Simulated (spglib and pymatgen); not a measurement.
Space group P6₃mc (No. 186); a = 7.6437 Å, b = 7.6437 Å, c = 14.8360 Å, α = 90.00°, β = 90.00°, γ = 120.00°

```
atom  site  symmetry       x       y       z
----  ----  --------  ------  ------  ------
Ta      6c       .m.  0.2595  0.1298  0.2502
Se      2a       3m.  0.0000  0.0000  0.3776
I       6c       .m.  0.0041  0.5021  0.3544
I       2b       3m.  0.6667  0.3333  0.1539
I       6c       .m.  0.1678  0.3356  0.1238
```

**Question.** Describe the stacking of atomic layers parallel to (110) and the surface mesh of an ideal cut.

**Answer.** Surface mesh 13.239 Å × 14.836 Å, angle 90.0°, area 196.42 Å². The stacking repeats (up to a lateral shift) every 3.822 Å. Layers (atoms within 0.1 Å grouped), per mesh:

| layer | height (Å) | atoms | gap to next (Å) |
|---|---|---|---|
| 1 | 0.00 | Ta2 I6 Se2 | 1.49 |
| 2 | 1.49 | Ta2 | 0.42 |
| 3 | 1.91 | I8 | 0.42 |
| 4 | 2.33 | Ta2 | 1.49 |

Coordinates from mp-29116 of the Materials Project (computed, not measured). Analysis: spglib and pymatgen, 0.01 Å.
